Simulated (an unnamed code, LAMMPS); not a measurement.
## Finding the fault: glassy 44SiO2-56MgO (mol %) (83 atoms)

Program: the unnamed code. The cell: 15 Si, 19 Mg and 49 O.

The input, input.yaml:

```yaml
crystal:
  lattice:
    - [10.10244, 0.0, 0.0]
    - [0.0, 10.10244, 0.0]
    - [0.0, 0.0, 10.10244]
  atoms:
    - { symbol: Si, position: [0.92139, 0.44633, 0.14824] }
    - { symbol: Si, position: [0.45311, 0.22122, 0.8992] }
    - { symbol: Si, position: [0.98222, 0.03078, 0.67806] }
    - { symbol: Si, position: [0.63689, 0.81238, 0.10604] }
    - { symbol: Si, position: [0.22928, 0.91396, 0.25867] }
    - { symbol: Si, position: [0.06186, 0.7666, 0.50785] }
    - { symbol: Si, position: [0.00426, 0.33468, 0.86792] }
    - { symbol: Si, position: [0.6763, 0.84172, 0.67666] }
    - { symbol: Si, position: [0.56751, 0.55936, 0.7165] }
    - { symbol: Si, position: [0.47845, 0.17878, 0.58626] }
    - { symbol: Si, position: [0.53811, 0.60647, 0.30936] }
    - { symbol: Si, position: [0.93324, 0.74002, 0.14875] }
    - { symbol: Si, position: [0.71825, 0.10624, 0.19205] }
    - { symbol: Si, position: [0.2589, 0.28444, 0.38811] }
    - { symbol: Si, position: [0.19975, 0.74369, 0.00963] }
    - { symbol: Mg, position: [0.46141, 0.59864, 0.99539] }
    - { symbol: Mg, position: [0.1897, 0.06089, 0.90533] }
    - { symbol: Mg, position: [0.30177, 0.43985, 0.11693] }
    [... 59 atom lines left out ...]
    - { symbol: O, position: [0.16382, 0.68904, 0.60078] }
    - { symbol: O, position: [0.98506, 0.43389, 0.99193] }
    - { symbol: O, position: [0.37402, 0.3512, 0.95436] }
    - { symbol: O, position: [0.82872, 0.11792, 0.06988] }
    - { symbol: O, position: [0.77456, 0.42564, 0.127] }
    - { symbol: O, position: [0.90248, 0.39149, 0.49001] }
kpoints:
  mp_grid: { grid: [1, 1, 1], kspacing: 0.3 }
hamiltonian:
  xc: pbe
scf:
  occupations: { method: fermi_dirac, width: 0.025 }
  max_iter: 50
output:
  forces: true
```

Launch:

```bash
> dft run input.yaml --threads 4 --pin off --max-ram 8192MiB --backend cpu --events-out ev --progress --plain --runs-dir out
```

Output:

```text
Error: invalid value for `kpoints.mp_grid.kspacing`: mutually exclusive with `grid` — set one or the other
```

The job ended after 0.04 s (4 threads of Intel Xeon Platinum 8488C (Sapphire Rapids), shared host; peak memory 0.12 GiB).

Q: Name the fault and the fix.

Both a k-mesh and a spacing: kpoints.mp_grid.kspacing = 0.3.

The fix is to take out kpoints.mp_grid.kspacing.

The program refused it before any cycle.

[Logs are printed without paths, hosts, clocks, repeated set-up lines and the standing remarks that a program may print on its own settings, such as how far it seeks lower states.]

[Hosts, paths, dates, database ids (printed as entryN), source tags and the programs' standing remarks are cut or masked in the printed files.]
